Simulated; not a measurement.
# Worked sum: reaction energy

This concerns the reaction energy. Reaction: 1/2 PbO2 (rutile) + 1/2 Pb (fcc) + 1/2 O2 (gas) + SO2 (gas) → PbSO4 (Pnma). The sign is products less reactants.

PbSO4 (Pnma), 24 atoms in the cell; this is a cell whose start was taken from, or built on, an entry of a structure database, and that this text hasn't matched to a measured one. Conventional cell: a = 8.5729 Å, b = 5.4655 Å, c = 7.0592 Å, α = 90.00°, β = 90.00°, γ = 90.00°.

PbO2 (rutile, P4₂/mnm), 6 atoms in the cell; metallic (partly filled levels) with PBE. Conventional cell: a = b = 5.029 Å, c = 3.441 Å, α = β = γ = 90.00°.

Setting: static, neutral cells (PAW) whose structures rest at the PBE+D3(BJ) level. The program runs with its default PAW set. Other levels take these structures. The lattices are those relaxed with PBE+D3(BJ), so at other levels the solids can be strained, which adds to the spread. Larger cells are relaxed from a start prepared with the learned potential CHGNet, on a coarser mesh till forces fall under 0.03 eV/Å, which some starts already meet. A dispersion term (D3(BJ), or D4 for r2SCAN) was computed beside these levels and is taken off wherever the name lacks it. The PAW files were made for PBE and serve at the other functionals too. Space groups of crystals are read within 0.01 Å. Spin-orbit coupling is left out.

Total energies of the cells in eV, at zero smearing width. They compare only within one column; the weights balance every element.

```
cell           atoms  weight           PBE        PBEsol
-------------  -----  ------  ------------  ------------
PbSO4 (Pnma)      24      +1  -60307.51669  -59528.22423
PbO2 (rutile)      6      −1  -26077.44433  -25748.25501
Pb (fcc)           1      −2  -11906.40558  -11754.94391
O2 (gas)           2      −2   -1129.93688   -1116.56354
SO2 (gas)          3      −4   -2034.91314   -2004.43032
```

PBE: (-60307.51669) − (-26077.44433) − 2 × (-11906.40558) − 2 × (-1129.93688) − 4 × (-2034.91314) = -17.735 eV; dividing by 4 gives -4.43 eV.

PBEsol: (-59528.22423) − (-25748.25501) − 2 × (-11754.94391) − 2 × (-1116.56354) − 4 × (-2004.43032) = -19.233 eV; dividing by 4 gives -4.81 eV.

What follows from the PBE value: Per mole of the reaction as written, -4.434 eV × 96.485 = -427.8 kJ.
